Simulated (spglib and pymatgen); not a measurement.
## Gd₂Al₄CoGe₂ in I4/mmm

```cif
data_Al8Co2Gd4Ge4
_chemical_formula_sum 'Gd4 Al8 Co2 Ge4'
_space_group_name_H-M_alt 'I4/mmm'
_space_group_IT_number 139
_space_group_name_Hall '-I 4 2'
_cell_length_a 4.14751
_cell_length_b 4.14751
_cell_length_c 19.62778
_cell_angle_alpha 90.000
_cell_angle_beta 90.000
_cell_angle_gamma 90.000
loop_
_atom_site_label
_atom_site_type_symbol
_atom_site_symmetry_multiplicity
_atom_site_Wyckoff_symbol
_atom_site_fract_x
_atom_site_fract_y
_atom_site_fract_z
_atom_site_occupancy
Gd1 Gd 4 e 0.00000 0.00000 0.18375 1
Al1 Al 8 g 0.00000 0.50000 0.06542 1
Co1 Co 2 a 0.00000 0.00000 0.00000 1
Ge1 Ge 4 e 0.00000 0.00000 0.33850 1
```

Task: Do the factor-group analysis of the Γ-point phonons.

Result: Point group 4/mmm, 9 atoms in the primitive cell, 27 modes. Γ = 3A1g + B1g + 4Eg + 4A2u + B2u + 5Eu. Acoustic: A2u + Eu. IR active: 3A2u + 4Eu. Raman active: 3A1g + B1g + 4Eg. Silent: B2u. (Labels as in phonopy's character tables, standard setting.)

Coordinates from mp-1078369 of the Materials Project (computed, not measured). (spglib and pymatgen; tolerance 0.01 Å.)
